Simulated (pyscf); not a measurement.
9 silicon, germanium or tin steps of one kind (four-centre exchange, closed-shell): barrier in eV, from the separated reactants or the lowest minimum found. PySCF, gas phase, ωB97X-D3(BJ)/def2-SVP geometries. Functionals in def2-TZVP; the last column is ωB97M-D3(BJ)/def2-TZVP. Rows were drawn at random from the steps of this kind and element class whose saddle was verified and whose references are stable.

```tsv
step	PBE	PBE0-D3(BJ)	M06-2X	ωB97M-D3(BJ)
H₃C–O–SiH₃ + HO–SiH₃ -> H₃Si–O–SiH₃ + H₃C–OH	0.76	0.76	0.83	0.85
H₃C–CH₂–O–Si(OH)(OH)–OH + HO–SiH₃ → H₃C–CH₃ + HO–SiH₂–O–Si(OH)(OH)–OH	2.26	2.41	2.66	2.50
H₃Si–NH–SiH₃ + H₃Si–SiH₃ -> H₃Si–N(SiH₃)–SiH₃ + SiH₄	1.75	1.69	1.82	1.82
H₃Si–SiH(SiH₃)–SiH₃ + NH₃ -> H₂N–SiH₂–SiH(SiH₃)–SiH₃ + H₂	1.66	1.71	1.87	1.86
HI + I–SiH(I)–I → I–Si(I)(I)–I + H₂	1.55	1.58	1.83	1.96
H₃Ge–AsH₂ + AsH₃ → H₃Ge–AsH–AsH₂ + H₂	2.13	2.36	2.58	2.71
H₃Si–GeH₃ + HF → F–SiH₃ + GeH₄	1.25	1.46	1.57	1.53
H₃C–SiH(Cl)–Cl + HCl → H₃C–Si(Cl)(Cl)–Cl + H₂	1.31	1.39	1.57	1.59
H₂N–SiH(Cl)–Cl + NH₃ -> H₂N–Si(NH₂)(Cl)–Cl + H₂	1.19	1.20	1.35	1.34
```

Differences from the last column (eV): PBE: mean -0.25, median -0.24, mean size 0.25, lower in 9 of 9; PBE0-D3(BJ): mean -0.18, median -0.14, mean size 0.18, lower in 9 of 9; M06-2X: mean -0.01, median 0.00, mean size 0.06, lower in 4 of 9. PBE is closest for row 3 (0.06 eV apart) and farthest for row 6 (0.58 eV). PBE, r²SCAN and M06-2X carry no added dispersion term. The last column is a level with limits of its own. Each barrier is that of the saddle found. Elements up to Kr have no core potential and no relativistic terms here. Elements past Kr carry the def2 core potentials, without spin-orbit coupling.
